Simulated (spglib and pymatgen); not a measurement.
```
YbB6
1.0
    4.12837     0.00000     0.00000
    0.00000     4.12837     0.00000
    0.00000     0.00000     4.12837
Yb B
1 6
Cartesian
  0.00000   0.00000   0.00000
  3.29675   2.06419   2.06419
  0.83162   2.06419   2.06419
  2.06419   3.29675   2.06419
  2.06419   0.83162   2.06419
  2.06419   2.06419   3.29675
  2.06419   2.06419   0.83162
```

### Question
Compute the reciprocal basis b1, b2, b3 (a_i·b_j = 2π δ_ij).

### Answer
rows in 1/Å:
```
1.5220  0.0000  0.0000
0.0000  1.5220  0.0000
0.0000  0.0000  1.5220
```

Zone volume 3.525 Å⁻³.

### Question
Reduce the Γ-centred 6×6×6 Monkhorst–Pack mesh by symmetry and time reversal: how many points are left?

### Answer
20 of 216.

Structure: Materials Project mp-419, relaxed with DFT. (spglib and pymatgen; tolerance 0.01 Å.)
